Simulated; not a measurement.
**Si2Rh: a form to analyse**

An unreduced description of a crystal follows.

```
Si2Rh
1.0
    0.00000     0.00000     5.35796
    2.82636     2.82636    -2.67898
   -2.82636     8.47909    -2.67898
Rh Si
4 8
Cartesian
 -0.30262   2.80830   3.53982
 -0.30262   8.46103   0.86084
 -0.30262   2.80830   0.86084
 -0.30262   8.46103  -1.81814
  1.67990   3.65214  -0.47865
  0.54116   0.82572  -0.47865
  0.54116   4.79088   2.20033
  1.67993   1.96449   2.20030
  0.54116   6.47845  -0.47865
 -1.14643   4.79086  -0.47868
 -1.14646   6.47850   2.20033
 -2.28520   7.61725  -0.47865
```

**Question.** Determine the space group and list the independent atoms.

**Answer.** Tetragonal, point group 4/mmm, Pearson symbol tI12; the primitive cell holds 6 atoms. Sites, in one of the equivalent choices of origin:

Space group I4/mcm (No. 140); a = b = 5.6527 Å, c = 5.3580 Å, α = β = γ = 90.00°

```json
[
 {"atom": "Si", "site": "8h", "symmetry": "m.2m", "x": "0.3507", "y": "0.1493", "z": "0.0000"},
 {"atom": "Rh", "site": "4a", "symmetry": "422", "x": "0.0000", "y": "0.0000", "z": "0.2500"}
]
```

Cell and atoms are relaxed ones (PBE, not spin-polarised, no dispersion term). These elements were put into this structure type; it need not be a real phase. Analysis: spglib and pymatgen, 0.01 Å.
